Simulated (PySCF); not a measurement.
Gas-phase reaction: Ti(OH)4 + TiCl4.H2O + O3 → 2 TiCl2(OH)2 + 2 HO2

Energies from PySCF, thermal terms from the rigid-rotor harmonic-oscillator model, ideal gas at 1 bar. † marks an energy on the PBE0/def2-TZVP geometry and frequencies; other levels use their own. 6-31G* has spherical d functions here. Open shells (unrestricted): HO2 (multiplicity 2); the rest are closed-shell singlets. Adducts (TiCl4.H2O) have no counterpoise correction, and HF, PBE, BLYP, B3LYP and PBE0 lack dispersion. Ti(OH)4, TiCl4.H2O, TiCl2(OH)2: computed as isolated molecules; such fragments, hydroxides, amides, oligomers or adducts are transient or little studied in the gas. The harmonic model lacks anharmonicity and excited electronic states, which grow with temperature; levels with a mode under 35 cm⁻¹ are left out. Strong static correlation: O3. Soft modes under 120 cm⁻¹ make the harmonic entropy rough for TiCl4.H2O, TiCl2(OH)2.

| level | ΔE electronic, kJ | ΔH°(298 K), kJ | ΔS°(298 K), J/K | ΔG°(600 K), kJ |
|---|---|---|---|---|
| BLYP/def2-TZVP† | 91 | 82 | 190 | -31 |
| HF/6-31G* | -196 | -204 | 174 | -307 |
| PBE/def2-TZVP† | 118 | 109 | 190 | -4 |
| PBE0/def2-SVP† | 59 | 50 | 190 | -63 |
| r2SCAN/def2-TZVP† | 94 | 85 | 190 | -28 |
| ωB97M-V/def2-TZVP† | 70 | 61 | 190 | -52 |
| ωB97X-V/def2-TZVP† | 55 | 46 | 190 | -67 |
ΔH° is lowest at HF/6-31G* and highest at PBE/def2-TZVP†. No reference value is set beside these.
